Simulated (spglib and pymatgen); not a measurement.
**SmAlGe: one structure**

This cell was written in a non-standard basis with a shifted origin.

```cif
data_Al2Ge2Sm2
_chemical_formula_sum 'Al2 Ge2 Sm2'
_space_group_name_H-M_alt 'P 1'
_space_group_IT_number 1
_cell_length_a 14.59943
_cell_length_b 7.88463
_cell_length_c 4.21463
_cell_angle_alpha 105.502
_cell_angle_beta 90.000
_cell_angle_gamma 22.208
loop_
_space_group_symop_operation_xyz
  'x, y, z'
loop_
_atom_site_label
_atom_site_type_symbol
_atom_site_fract_x
_atom_site_fract_y
_atom_site_fract_z
_atom_site_occupancy
Al1 Al 0.94854 0.69893 0.13779 1
Al2 Al 0.69854 0.69893 0.63779 1
Ge1 Ge 0.86428 0.69893 0.63779 1
Ge2 Ge 0.11428 0.69893 0.13779 1
Sm1 Sm 0.53280 0.69893 0.13779 1
Sm2 Sm 0.28280 0.69893 0.63779 1
```

What is the symmetry of this crystal? Give space group, standard cell and sites.

Tetragonal, point group 4mm, Pearson symbol tI12; the primitive cell holds 6 atoms. Sites, in one of the equivalent choices of origin:

Space group I4₁md (No. 109); a = b = 4.215 Å, c = 14.599 Å, α = β = γ = 90.00°

```csv
atom,site,symmetry,x,y,z
Sm,4a,2mm.,0.0000,0.0000,0.6651
Al,4a,2mm.,0.0000,0.0000,0.0808
Ge,4a,2mm.,0.0000,0.0000,0.2465
```

Coordinates from mp-3077 of the Materials Project (computed, not measured). Analysis: spglib and pymatgen, 0.01 Å.
